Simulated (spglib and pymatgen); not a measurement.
Space group P4/nmm, origin choice 1 (No. 129); a = b = 3.7360 Å, c = 6.1816 Å, α = β = γ = 90.00°

| atom | site | symmetry | x | y | z |
|---|---|---|---|---|---|
| Bi | 2c | 4mm | 0.5000 | 0.0000 | 0.2096 |
| O | 2a | -4m2 | 0.0000 | 0.0000 | 0.0000 |
| F | 2c | 4mm | 0.0000 | 0.5000 | 0.3498 |

In the conventional cell, repeated periodically, the O atom at (0.0000, 0.0000, 0.0000) of the first cell is removed; no atom relaxes.

Question: Give the symmetry of the changed crystal and its independent sites.

Answer: Tetragonal, point group -42m (order 8, from 16), Pearson symbol tP5. (No energy is implied.) Sites in one of the equivalent settings:

Space group P-4m2 (No. 115); a = b = 3.7360 Å, c = 6.1816 Å, α = β = γ = 90.00°

```tsv
atom	site	symmetry	x	y	z
Bi	2g	2mm.	0.5000	0.0000	0.2096
O	1b	-4m2	0.5000	0.5000	0.0000
F	2g	2mm.	0.0000	0.5000	0.3498
```

The structure is the DFT-relaxed one (GGA, GGA+U or r2SCAN) of Materials Project entry mp-23074. By spglib and pymatgen, symprec 0.01 Å.
